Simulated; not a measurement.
Consider the formation energy of the neutral V_N in NbN (rock salt, Fm-3m). Reaction: 8 NbN (rock salt) → cell A + 1/2 N2 (gas).

Cell A: a supercell of 16 sites of NbN (rock salt, Fm-3m) with one empty N site amid 6 Nb; partly filled levels (a metallic host or states in the gap) with PBE; an odd number of electrons; spin state with PBE: no moments, k-point mesh 6×6×6.
```yaml
crystal:
  lattice:
    - [6.25292, 0.00000, 0.00000]
    - [3.12646, 5.41519, 0.00000]
    - [3.12646, 1.80506, 5.10549]
  atoms:
    - { symbol: Nb, position: [0.25327, 0.24601, 0.24601] }
    - { symbol: Nb, position: [0.23789, 0.23753, 0.76240] }
    - { symbol: N, position: [0.99999, 0.00000, 0.50001] }
    - { symbol: Nb, position: [0.23789, 0.76240, 0.23753] }
    - { symbol: N, position: [0.99999, 0.50001, 0.00000] }
    - { symbol: Nb, position: [0.23772, 0.76215, 0.76215] }
    - { symbol: N, position: [0.99999, 0.50000, 0.50000] }
    - { symbol: Nb, position: [0.76229, 0.23785, 0.23785] }
    - { symbol: N, position: [0.50001, 0.00000, 0.00000] }
    - { symbol: Nb, position: [0.76212, 0.23761, 0.76246] }
    - { symbol: N, position: [0.50000, 0.00000, 0.50000] }
    - { symbol: Nb, position: [0.76212, 0.76246, 0.23761] }
    - { symbol: N, position: [0.50000, 0.50000, 0.00000] }
    - { symbol: Nb, position: [0.74672, 0.75399, 0.75399] }
    - { symbol: N, position: [0.50000, 0.50000, 0.50000] }
```

Reference: NbN (rock salt, Fm-3m), 16 atoms in the cell, the relaxed perfect crystal repeated, atoms not moved again; metallic (partly filled levels) with PBE; spin state with PBE: run without spin, k-point mesh 6×6×6 on the run's own vectors.

Reference: an isolated N2 molecule (singlet) in a box of 11 × 11 × 13 Å.

Plane-wave PAW calculations with the program, its PAW set soft_1, cutoff 420 eV, 500 eV for r2SCAN. The structures are at rest with PBE, within the held lattices; other levels are single points on them. Neutral cells; Fermi-Dirac smearing of at most 0.05 eV in the solids, energies taken to zero width. The lattices are those relaxed with PBE, so at other levels the solids can be strained, which adds to the spread. A dispersion term (D3(BJ), or D4 for r2SCAN) was computed beside these levels and is taken off wherever the name lacks it. Space groups of crystals are read within 0.01 Å. Static lattices, no vibrational contributions. Cells are local rest points, mostly with their start's symmetry. The d electrons get no Hubbard U. No correction for cell size. The cell is small for its defects, so this is an ordered compound on the host's lattice rather than an isolated defect. The value holds for the reservoirs listed; other chemical potentials shift it. Cell A has symmetry Immm within 0.02 Å and got no random move, so less symmetric positions, which may lie lower, weren't tried. The ideal host is held by its symmetry; this phase can be unstable at 0 K, and cells of lower symmetry may take up part of its distortion.

Q: What value does r2SCAN give?

A: 0.78 eV, for 8 NbN (rock salt) → cell A + 1/2 N2 (gas).

Q: What do the other levels give, and how wide is the spread?

A: 
```
Functional  value (eV)  less r2SCAN
----------  ----------  -----------
PBE               0.78         0.00
```

The levels shown span only 0.00 eV, too little to tell them apart.
